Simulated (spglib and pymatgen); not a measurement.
```yaml
crystal:
  lattice:
    - [5.63201, -3.39510, 0.00000]
    - [5.63201, 3.39510, 0.00000]
    - [-4.35541, 0.00000, 8.47070]
  atoms:
    - { symbol: Tl, position: [0.45277, 0.85025, 0.62024] }
    - { symbol: Tl, position: [0.54723, 0.14975, 0.37976] }
    - { symbol: Tl, position: [0.14975, 0.54723, 0.87976] }
    - { symbol: Tl, position: [0.85025, 0.45277, 0.12024] }
    - { symbol: C, position: [0.06032, 0.93968, 0.25000] }
    - { symbol: C, position: [0.93968, 0.06032, 0.75000] }
    - { symbol: S, position: [0.81619, 0.95259, 0.09047] }
    - { symbol: S, position: [0.18381, 0.04741, 0.90953] }
    - { symbol: S, position: [0.04741, 0.18381, 0.40953] }
    - { symbol: S, position: [0.95259, 0.81619, 0.59047] }
    - { symbol: S, position: [0.31424, 0.68576, 0.25000] }
    - { symbol: S, position: [0.68576, 0.31424, 0.75000] }
```

Question: Compute the reciprocal basis b1, b2, b3 (a_i·b_j = 2π δ_ij).

Answer: rows in 1/Å:
```
 0.5578  -0.9253   0.2868
 0.5578   0.9253   0.2868
 0.0000   0.0000   0.7418
```

Zone volume 0.7657 Å⁻³.

Question: Reduce the Γ-centred 4×4×4 Monkhorst–Pack mesh by symmetry and time reversal: how many points are left?

Answer: 24 of 64.

The structure is the DFT-relaxed one (GGA, GGA+U or r2SCAN) of Materials Project entry mp-557251. Worked out with spglib and pymatgen to 0.01 Å.
